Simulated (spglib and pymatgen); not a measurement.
Ca2Sb4Pd3 structure problem

This cell was written in a non-standard basis with a shifted origin.

```yaml
crystal:
  lattice:
    - [-10.30692, 18.22102, -4.38340]
    - [5.45340, -20.65588, 1.02334]
    - [16.48727, -37.97525, 9.77093]
  atoms:
    - { symbol: Ca, position: [0.15352, 0.47729, 0.43451] }
    - { symbol: Ca, position: [0.04252, 0.58829, 0.43451] }
    - { symbol: Ca, position: [0.91052, 0.72029, 0.43451] }
    - { symbol: Ca, position: [0.28552, 0.34529, 0.43451] }
    - { symbol: Pd, position: [0.34802, 0.28279, 0.93451] }
    - { symbol: Pd, position: [0.09802, 0.53279, 0.93451] }
    - { symbol: Pd, position: [0.59802, 0.03279, 0.93451] }
    - { symbol: Pd, position: [0.84802, 0.78279, 0.93451] }
    - { symbol: Pd, position: [0.44412, 0.18669, 0.43451] }
    - { symbol: Pd, position: [0.75192, 0.87889, 0.43451] }
    - { symbol: Sb, position: [0.63522, 0.99559, 0.43451] }
    - { symbol: Sb, position: [0.97982, 0.65099, 0.93451] }
    - { symbol: Sb, position: [0.56082, 0.06999, 0.43451] }
    - { symbol: Sb, position: [0.47982, 0.15099, 0.93451] }
    - { symbol: Sb, position: [0.38242, 0.24839, 0.43451] }
    - { symbol: Sb, position: [0.81362, 0.81719, 0.43451] }
    - { symbol: Sb, position: [0.21622, 0.41459, 0.93451] }
    - { symbol: Sb, position: [0.71622, 0.91459, 0.93451] }
```

**Question.** Find the space group, the conventional cell and the occupied Wyckoff positions.

**Answer.** Tetragonal, point group 4/mmm, Pearson symbol tI36; the primitive cell holds 18 atoms. Sites, in one of the equivalent choices of origin:

Space group I4/mmm (No. 139); a = 4.515 Å, b = 4.515 Å, c = 42.297 Å, α = 90.00°, β = 90.00°, γ = 90.00°

| atom | site | symmetry | x | y | z |
|---|---|---|---|---|---|
| Ca | 4e | 4mm | 0.0000 | 0.0000 | 0.1875 |
| Ca | 4e | 4mm | 0.0000 | 0.0000 | 0.0555 |
| Sb | 8g | 2mm. | 0.0000 | 0.5000 | 0.1182 |
| Sb | 4e | 4mm | 0.0000 | 0.0000 | 0.2844 |
| Sb | 4e | 4mm | 0.0000 | 0.0000 | 0.4628 |
| Pd | 4e | 4mm | 0.0000 | 0.0000 | 0.3461 |
| Pd | 4d | -4m2 | 0.0000 | 0.5000 | 0.2500 |
| Pd | 4c | mmm. | 0.0000 | 0.5000 | 0.0000 |

Coordinates from mp-571215 of the Materials Project (computed, not measured). Worked out with spglib and pymatgen to 0.01 Å.
